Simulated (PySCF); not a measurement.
Gas-phase reaction: GaCl + 3 BrCl ⇌ GaBr3 + 2 Cl2

Energies from PySCF, thermal terms from the rigid-rotor harmonic-oscillator model, ideal gas at 1 bar. † marks an energy on the PBE0/def2-TZVP geometry and frequencies; other levels use their own. MP2 and CCSD(T) freeze the core. All species are closed-shell singlets. Br, Ga: all electrons, no relativistic terms. MP2 isn't extrapolated to the basis-set limit; its ΔH°(298 K) is -346.1 kJ in def2-SVP and -336.7 kJ in def2-TZVPP. CCSD(T) isn't extrapolated to the basis-set limit; its ΔH°(298 K) is -310.5 kJ in def2-SVP and -310.1 kJ in def2-TZVPP. The harmonic model lacks anharmonicity and excited electronic states, which grow with temperature; levels with a mode under 35 cm⁻¹ are left out. Soft modes under 120 cm⁻¹ make the harmonic entropy rough for GaBr3.

ΔH° and ΔS° at 298 K: CCSD(T)/def2-TZVPP† -310 kJ, -153 J/K; MP2/def2-SVP† -346 kJ, -153 J/K; MP2/def2-TZVPP† -337 kJ, -153 J/K; PBE/def2-SVP -260 kJ, -152 J/K.

Task: With the heat capacities included, give log10 K (1 bar) at 600, 800, 1000, 1600, 1800 K from CCSD(T)/def2-TZVPP†, MP2/def2-SVP†, MP2/def2-TZVPP†, PBE/def2-SVP.

Result: 
```csv
T (K),CCSD(T)/def2-TZVPP†,MP2/def2-SVP†,MP2/def2-TZVPP†,PBE/def2-SVP
600,19.1,22.2,21.4,14.7
800,12.4,14.7,14.1,9.2
1000,8.4,10.3,9.8,5.8
1600,2.4,3.6,3.3,0.9
1800,1.4,2.4,2.1,0.0
```
